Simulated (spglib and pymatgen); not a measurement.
Space group P4/nmm, origin choice 1 (No. 129); a = 4.154 Å, b = 4.154 Å, c = 9.175 Å, α = 90.00°, β = 90.00°, γ = 90.00°

```tsv
atom	site	symmetry	x	y	z
Sr	2c	4mm	0.5000	0.0000	0.1538
Zn	2b	-4m2	0.5000	0.5000	0.5000
As	2c	4mm	0.0000	0.5000	0.3297
F	2a	-4m2	0.0000	0.0000	0.0000
```

Problem. Describe the stacking of atomic layers parallel to (101) and the surface mesh of an ideal cut.

Solution. Surface mesh 4.154 Å × 10.071 Å, angle 90.0°, area 41.84 Å². The stacking repeats (up to a lateral shift) every 3.784 Å. Layers (atoms within 0.1 Å grouped), per mesh:

| layer | height (Å) | atoms | formal charge | gap to next (Å) |
|---|---|---|---|---|
| 1 | 0.00 | Sr | +2 | 0.58 |
| 2 | 0.58 | Zn F | +1 | 0.64 |
| 3 | 1.23 | As | -3 | 0.60 |
| 4 | 1.83 | As | -3 | 0.64 |
| 5 | 2.47 | F Zn | +1 | 0.58 |
| 6 | 3.06 | Sr | +2 | 0.73 |

With formal charges Sr +2, Zn +2, As -3, F -1: the layers are charged, but a repeat unit that starts at layer 4 has no dipole, Tasker type II (non-polar for that cut).

Structure: Materials Project mp-1080135, relaxed with DFT. (spglib and pymatgen; tolerance 0.01 Å.)
